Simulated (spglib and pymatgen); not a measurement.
```cif
data_As8O28Ti4
_chemical_formula_sum 'Ti4 As8 O28'
_space_group_name_H-M_alt 'P21/c'
_space_group_IT_number 14
_space_group_name_Hall '-P 2ybc'
_cell_length_a 5.12273
_cell_length_b 12.94066
_cell_length_c 9.61083
_cell_angle_alpha 90.000
_cell_angle_beta 120.968
_cell_angle_gamma 90.000
loop_
_atom_site_label
_atom_site_type_symbol
_atom_site_symmetry_multiplicity
_atom_site_Wyckoff_symbol
_atom_site_fract_x
_atom_site_fract_y
_atom_site_fract_z
_atom_site_occupancy
Ti1 Ti 4 e 0.64120 0.34550 0.34590 1
As1 As 4 e 0.23360 0.18820 0.43890 1
As2 As 4 e 0.12420 0.51450 0.31050 1
O1 O 4 e 0.18760 0.06050 0.36910 1
O2 O 4 e 0.36100 0.46480 0.25640 1
O3 O 4 e 0.09200 0.72320 0.07270 1
O4 O 4 e 0.31430 0.25770 0.31850 1
O5 O 4 e 0.53780 0.31990 0.12630 1
O6 O 4 e 0.71890 0.11510 0.06230 1
O7 O 4 e 0.01140 0.92570 0.11630 1
```

**Question.** Do the factor-group analysis of the Γ-point phonons.

**Answer.** Point group 2/m, 40 atoms in the primitive cell, 120 modes. Γ = 30Ag + 30Bg + 30Au + 30Bu. Acoustic: Au + 2Bu. IR active: 29Au + 28Bu. Raman active: 30Ag + 30Bg. Silent: none. (Labels as in phonopy's character tables, standard setting.)

**Question.** State what symmetry allows for the dielectric, piezoelectric and elastic tensors.

**Answer.** 
| Quantity | Result |
|---|---|
| Point group | 2/m |
| Centre of inversion | yes |
| Chiral (Sohncke) group | no |
| Spontaneous polarisation | forbidden |
| Dielectric tensor | 4 independent; non-zero ε11, ε22, ε33, ε13 |
| Piezoelectric tensor | all zero |
| Elastic tensor | 13 independent; non-zero C11, C12, C13, C15, C22, C23, C25, C33, C35, C44, C46, C55, C66 |

(Cartesian frame: b along y, a along x; Voigt indices.)

The structure is the DFT-relaxed one (GGA, GGA+U or r2SCAN) of Materials Project entry mp-17196. Worked out with spglib and pymatgen to 0.01 Å.
